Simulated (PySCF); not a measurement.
Gas-phase reaction: CH3CF3 + 2 C2H3 (vinyl) = 3 CH2CHF

Computed with PySCF and rigid-rotor harmonic-oscillator thermochemistry at 1 bar. † marks an energy on the PBE0/def2-TZVP geometry and frequencies; other levels use their own. Open shells (unrestricted): C2H3 (vinyl) (multiplicity 2); the rest are closed-shell singlets. B3LYP is the form with VWN-RPA correlation.

M06-2X/def2-TZVP† gives ΔH°(298 K) = -262 kJ.

What do B3LYP/def2-TZVP†, PBE0/def2-TZVP, ωB97M-V/def2-TZVP† give?

B3LYP/def2-TZVP†: -270 kJ; PBE0/def2-TZVP: -252 kJ; ωB97M-V/def2-TZVP†: -269 kJ. For scale, ΔH°(298 K) is -262 kJ at this level, -269 kJ at ωB97M-V/def2-TZVP†, and runs from -394 to -229 kJ over the 14 levels computed.
